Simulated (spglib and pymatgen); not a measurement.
Nd$_{2}$Si$_{3}$Ag structure problem

The cell below is in an arbitrary setting: basis, origin, orientation and order of atoms are not standard.

```yaml
crystal:
  lattice:
    - [10.11547, -11.04685, -0.19949]
    - [-17.68722, 12.75323, -0.53094]
    - [-3.03230, -4.25454, -2.88390]
  atoms:
    - { symbol: Ag, position: [0.62285, 0.09529, 0.15507] }
    - { symbol: Nd, position: [0.78037, 0.75281, 0.82631] }
    - { symbol: Nd, position: [0.80875, 0.28119, 0.56212] }
    - { symbol: Si, position: [0.96315, 0.43559, 0.98492] }
    - { symbol: Si, position: [0.95799, 0.93043, 0.23750] }
    - { symbol: Si, position: [0.63345, 0.60589, 0.39977] }
```

Problem. Reduce this cell to its standard setting and name the space group.

Solution. Orthorhombic, point group mm2, Pearson symbol oI12; the primitive cell holds 6 atoms. Sites, in one of the equivalent choices of origin:

Space group Imm2 (No. 44); a = 4.1111 Å, b = 4.3257 Å, c = 14.4047 Å, α = 90.00°, β = 90.00°, γ = 90.00°

```tsv
atom	site	symmetry	x	y	z
Nd	2a	mm2	0.0000	0.0000	0.1323
Nd	2b	mm2	0.5000	0.0000	0.3681
Si	2a	mm2	0.0000	0.0000	0.7058
Si	2a	mm2	0.0000	0.0000	0.5435
Si	2b	mm2	0.0000	0.5000	0.2909
Ag	2b	mm2	0.0000	0.5000	0.4611
```

Coordinates from mp-1220352 of the Materials Project (computed, not measured). (spglib and pymatgen; tolerance 0.01 Å.)
